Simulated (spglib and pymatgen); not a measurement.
An unreduced description of a crystal follows.

```
Pr2CdPd2
1.0
   -7.81912     0.00000     0.00000
    7.81912     0.00000    -3.94428
    7.81912    -7.81912     3.94428
Cd Pd Pr
2 4 4
Cartesian
  8.03071  -7.31158   3.08297
  4.12115  -3.40202  -0.86131
 -2.71167  -0.47876  -0.86131
  1.19789  -2.41572  -0.86131
  7.04440  -4.38832  -0.86131
  3.13484  -6.32528   3.08297
  6.65634  -2.02765  -2.83345
  5.49551  -5.93721   1.11083
  1.58595  -4.77639   1.11083
  2.74678  -0.86683  -2.83345
```

**Question.** Find the space group, the conventional cell and the occupied Wyckoff positions.

**Answer.** Tetragonal, point group 4/mmm, Pearson symbol tP10; the primitive cell holds 10 atoms. Sites, in one of the equivalent choices of origin:

Space group P4/mbm (No. 127); a = b = 7.819 Å, c = 3.944 Å, α = β = γ = 90.00°

```tsv
atom	site	symmetry	x	y	z
Pr	4h	m.2m	0.3242	0.1758	0.5000
Cd	2a	4/m..	0.0000	0.0000	0.0000
Pd	4g	m.2m	0.1261	0.3739	0.0000
```

The structure is the DFT-relaxed one (GGA, GGA+U or r2SCAN) of Materials Project entry mp-12974. Analysis: spglib and pymatgen, 0.01 Å.
